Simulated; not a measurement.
Space group Pnnm (No. 58); a = 5.336 Å, b = 5.544 Å, c = 3.707 Å, α = β = γ = 90.00°

```
atom  site  symmetry       x       y       z
----  ----  --------  ------  ------  ------
Pt      2a     ..2/m  0.0000  0.0000  0.0000
S       4g       ..m  0.2438  0.3733  0.0000
```

Question: Generate every atomic position in the conventional cell.

Answer: 6 atoms, in fractional coordinates:

```json
[
 {"atom": "Pt", "x": "0.0000", "y": "0.0000", "z": "0.0000"},
 {"atom": "Pt", "x": "0.5000", "y": "0.5000", "z": "0.5000"},
 {"atom": "S", "x": "0.2438", "y": "0.3733", "z": "0.0000"},
 {"atom": "S", "x": "0.2562", "y": "0.8733", "z": "0.5000"},
 {"atom": "S", "x": "0.7438", "y": "0.1267", "z": "0.5000"},
 {"atom": "S", "x": "0.7562", "y": "0.6267", "z": "0.0000"}
]
```

Relaxed structure: PBE, not spin-polarised, no dispersion term. The cell is a decorated prototype, which may or may not be a known phase. By spglib and pymatgen, symprec 0.01 Å.
